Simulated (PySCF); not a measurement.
Gas-phase reaction: 2 Ge3H8 + C4H10 (n-butane) → 3 Ge2H6 + 2 C2H4

Method: PySCF energies plus ideal-gas RRHO corrections (1 bar). † marks an energy on the PBE0/def2-TZVP geometry and frequencies. MP2 freezes the core. All species are closed-shell singlets. B3LYP is the form with VWN-RPA correlation. Ge: all electrons, no relativistic terms. MP2 isn't extrapolated to the basis-set limit.

```
level               ΔH°(298 K), kJ
------------------  --------------
B3LYP/def2-TZVP†               [?]
BLYP/def2-TZVP†                188
HF/def2-TZVP†                  200
MP2/def2-TZVPP†                284
PBE/def2-TZVP†                 259
PBE0/def2-SVP†                 [?]
r2SCAN/def2-TZVP†              271
LDA/def2-TZVP†                 [?]
ωB97M-V/def2-TZVP†             [?]
ωB97X-V/def2-TZVP†             278
```

Problem. What belongs in the gaps?

Solution. 
- B3LYP/def2-TZVP†, ΔH°(298 K), kJ: 218
- PBE0/def2-SVP†, ΔH°(298 K), kJ: 300
- LDA/def2-TZVP†, ΔH°(298 K), kJ: 337
- ωB97M-V/def2-TZVP†, ΔH°(298 K), kJ: 263
